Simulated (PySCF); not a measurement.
Gas-phase reaction: 6 HCO + C₃H₆ (cyclic) → 3 HCOOH + C₆H₆

Computed with PySCF and rigid-rotor harmonic-oscillator thermochemistry at 1 bar. The comparison is the NASA 1993 polynomial table, which mixes measured and estimated data. † marks an energy on the PBE0/def2-TZVP geometry and frequencies. CCSD(T) freezes the core. Open shells (unrestricted): HCO (multiplicity 2); the rest are closed-shell singlets. CCSD(T) isn't extrapolated to the basis-set limit. The table's entry may be an old estimate for HCO (not checked at source).

CCSD(T)/def2-SVP† gives ΔH°(298 K) = -1282.4 kJ.

Problem. What does M06-2X/def2-TZVP† give, and where does the table lie?

Solution. M06-2X/def2-TZVP†: -1365.4 kJ. Table: -1358.1 kJ.
